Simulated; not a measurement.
Breaking a bond: HCl, singlet.

Levels: RKS-PBE0 = restricted PBE0/def2-SVP; RKS-PBE = restricted PBE/def2-SVP; NEVPT2 = SC NEVPT2 on CASSCF(8,5)/def2-SVP, frozen core run with an electronic-structure code; UCCSD(T) = CCSD(T) on UHF/def2-SVP, frozen core; UKS-PBE0 = unrestricted PBE0/def2-SVP run with an electronic-structure code; NEVPT4(SD) = unnamed code with FIC NEVPT4(SD) on CASSCF(8,5)/def2-SVP, frozen core; MRCISD+Q = FIC MRCISD+Q on CASSCF(8,5)/def2-SVP, frozen core; UKS-PBE = unrestricted PBE/def2-SVP; FCI = full CI/def2-SVP, frozen core run with an electronic-structure code.

Cost and accuracy over the 23 points of the scan, with FCI as yardstick. Costs are rough ratios of core time on shared cores, each with its mean field (Kohn-Sham runs search longer for lower solutions than correlated ones do); the miss is the largest error against full CI of the curve after the mean shift, in kJ/mol.

Q: Which is the cheapest of these levels that stays within 14 kJ/mol of FCI?

A: NEVPT2.

```csv
level,relative cost,largest error
RKS-PBE0,1,203.4
RKS-PBE,1,134.1
NEVPT2,1,2.8
UCCSD(T),3,11.9
UKS-PBE0,4,15.9
NEVPT4(SD),4,0.5
MRCISD+Q,4,0.8
UKS-PBE,4,20.5
```

Costs within a factor of two of each other count as equal.

The restricted form behind RKS-PBE0, RKS-PBE keeps the bonding electrons paired and can't separate into open-shell fragments. The unrestricted determinant behind UCCSD(T) is spin-contaminated at 1.75 to 5.15 Å (<S²> up to 1.0, against 0.00 for a pure singlet). The unrestricted determinant behind UKS-PBE0 is spin-contaminated at 2.13 to 5.15 Å (<S²> up to 1.0, against 0.00 for a pure singlet). The unrestricted determinant behind UKS-PBE is spin-contaminated at 2.32 to 5.15 Å (<S²> up to 1.0, against 0.00 for a pure singlet).
